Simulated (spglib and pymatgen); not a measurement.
SbPd: a form to analyse

Space group P6₃/mmc (No. 194); a = b = 4.112 Å, c = 5.641 Å, α = β = 90.00°, γ = 120.00°

```
atom  site  symmetry       x       y       z
----  ----  --------  ------  ------  ------
Sb      2c      -6m2  0.3333  0.6667  0.2500
Pd      2a      -3m.  0.0000  0.0000  0.0000
```

**Question.** Which lines does a powder of this crystal give with Co Kα radiation (λ = 1.79026 Å)?

**Answer.** Simulated powder pattern, Co Kα, λ = 1.79026 Å (kinematic, ideal powder, no thermal factors, no anomalous dispersion; the 30 strongest lines at most, above 1 %, up to 2θ = 90°):

```json
[
 {"2θ (°)": "29.12", "d (Å)": "3.561", "I/Imax (%)": "17", "hkl": "(1 0 -1 0)"},
 {"2θ (°)": "34.59", "d (Å)": "3.011", "I/Imax (%)": "93", "hkl": "(1 0 -1 1)"},
 {"2θ (°)": "47.77", "d (Å)": "2.211", "I/Imax (%)": "100", "hkl": "(1 0 -1 2)"},
 {"2θ (°)": "51.62", "d (Å)": "2.056", "I/Imax (%)": "73", "hkl": "(1 1 -2 0)"},
 {"2θ (°)": "60.37", "d (Å)": "1.780", "I/Imax (%)": "2.0", "hkl": "(2 0 -2 0)"},
 {"2θ (°)": "63.64", "d (Å)": "1.698", "I/Imax (%)": "16", "hkl": "(2 0 -2 1)"},
 {"2θ (°)": "65.14", "d (Å)": "1.663", "I/Imax (%)": "15", "hkl": "(1 0 -1 3)"},
 {"2θ (°)": "72.96", "d (Å)": "1.506", "I/Imax (%)": "28", "hkl": "(2 0 -2 2)"},
 {"2θ (°)": "78.80", "d (Å)": "1.410", "I/Imax (%)": "7.1", "hkl": "(0004)"},
 {"2θ (°)": "83.38", "d (Å)": "1.346", "I/Imax (%)": "1.5", "hkl": "(2 1 -3 0)"},
 {"2θ (°)": "86.11", "d (Å)": "1.311", "I/Imax (%)": "1.4", "hkl": "(1 0 -1 4)"},
 {"2θ (°)": "86.28", "d (Å)": "1.309", "I/Imax (%)": "15", "hkl": "(2 1 -3 1)"},
 {"2θ (°)": "87.64", "d (Å)": "1.293", "I/Imax (%)": "7.2", "hkl": "(2 0 -2 3)"}
]
```

Structure: Materials Project mp-1769, relaxed with DFT. Worked out with spglib and pymatgen to 0.01 Å.
